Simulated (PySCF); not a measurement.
Isomers of C2H2O2. Gas-phase values, no solvent. One relaxed conformer stands for each flexible species; it need not be the lowest. Strings in code marks are SMILES.

The HOMO from two functionals at the same geometries (r2SCAN-D4/def2-TZVP), both in PySCF: PBE-D3(BJ)/def2-TZVP and r2SCAN-D4/def2-TZVP. 

```tsv
species	PBE-D3(BJ)/def2-TZVP (eV)	r2SCAN-D4/def2-TZVP (eV)
`O=C1CO1`	-6.75	-7.07
`O=C=CO`	-5.45	-5.68
`O=CC=O` (O–C–C–O torsion 180°)	-6.26	-6.57
```

Over these rows, drawn at random from the members with no instability flagged (it was tested for open shells, ions and some series alone), PBE minus r2SCAN-D4: mean +0.28 eV, from +0.22 eV to +0.31 eV.
